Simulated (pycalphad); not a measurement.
**Effect of W content in Al-W**

All values are pycalphad results on the COST 507 light-alloy database (1999) (1 atm), not direct measurements. The database dates from 1999; later assessments differ in places, in temperatures and in the compounds included. Phase fractions are per mole of atoms.

Problem. One of these alloys has its liquidus at 1587 K, its solidus at 969 K, and holds AL12W 0.76, AL5W 0.24 at 775 K. Which?
A) Al-42.68W (wt.%)
B) Al-26.11W (wt.%)
C) Al-62.57W (wt.%)

Solution. A, Al-42.68W (wt.%). The others: Al-26.11W (wt.%), liquidus 1523, solidus 934; Al-62.57W (wt.%), liquidus 1743, solidus 1150

Database names, with the compositions (at.%) that they take in these runs: AL5W: Al 83 W 17; AL12W: Al 92 W 8.
